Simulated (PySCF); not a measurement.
Gas-phase reaction: Sn(CH3)4 + 4 C3H8 ⇌ SnH4 + 4 C4H10 (isobutane)

Method: PySCF energies plus ideal-gas RRHO corrections (1 bar). † marks an energy on the PBE0/def2-TZVP geometry and frequencies. MP2 and CCSD(T) freeze the core. All species are closed-shell singlets. B3LYP is the form with VWN-RPA correlation. Sn: scalar-relativistic def2 core potential, no spin-orbit coupling. MP2 isn't extrapolated to the basis-set limit; its ΔH°(298 K) is 7.6 kJ in def2-SVP and 69.8 kJ in def2-TZVPP. CCSD(T) isn't extrapolated to the basis-set limit. The harmonic model lacks anharmonicity and excited electronic states, which grow with temperature; levels with a mode under 35 cm⁻¹ are left out. Internal rotation in Sn(CH3)4, C3H8, C4H10 (isobutane) is treated as a harmonic vibration of one conformer, which makes the entropy rough.

```json
[
 {"level": "B3LYP/def2-TZVP†", "ΔE electronic, kJ": "88", "ΔH°(298 K), kJ": "66", "ΔS°(298 K), J/K": "-85", "ΔG°(800 K), kJ": "137"},
 {"level": "BLYP/def2-TZVP†", "ΔE electronic, kJ": "99", "ΔH°(298 K), kJ": "78", "ΔS°(298 K), J/K": "-85", "ΔG°(800 K), kJ": "149"},
 {"level": "CCSD(T)/def2-SVP†", "ΔE electronic, kJ": "18", "ΔH°(298 K), kJ": "-3", "ΔS°(298 K), J/K": "-85", "ΔG°(800 K), kJ": "68"},
 {"level": "HF/def2-TZVP†", "ΔE electronic, kJ": "67", "ΔH°(298 K), kJ": "45", "ΔS°(298 K), J/K": "-85", "ΔG°(800 K), kJ": "116"},
 {"level": "M06-2X/def2-TZVP†", "ΔE electronic, kJ": "93", "ΔH°(298 K), kJ": "72", "ΔS°(298 K), J/K": "-85", "ΔG°(800 K), kJ": "142"},
 {"level": "MP2/def2-SVP†", "ΔE electronic, kJ": "29", "ΔH°(298 K), kJ": "8", "ΔS°(298 K), J/K": "-85", "ΔG°(800 K), kJ": "78"},
 {"level": "MP2/def2-TZVPP†", "ΔE electronic, kJ": "91", "ΔH°(298 K), kJ": "70", "ΔS°(298 K), J/K": "-85", "ΔG°(800 K), kJ": "140"},
 {"level": "PBE/def2-TZVP†", "ΔE electronic, kJ": "84", "ΔH°(298 K), kJ": "62", "ΔS°(298 K), J/K": "-85", "ΔG°(800 K), kJ": "133"},
 {"level": "r2SCAN/def2-TZVP†", "ΔE electronic, kJ": "76", "ΔH°(298 K), kJ": "55", "ΔS°(298 K), J/K": "-85", "ΔG°(800 K), kJ": "125"},
 {"level": "LDA/def2-TZVP†", "ΔE electronic, kJ": "29", "ΔH°(298 K), kJ": "8", "ΔS°(298 K), J/K": "-85", "ΔG°(800 K), kJ": "78"}
]
```
ΔH° is lowest at CCSD(T)/def2-SVP† and highest at BLYP/def2-TZVP†. No reference value is set beside these.
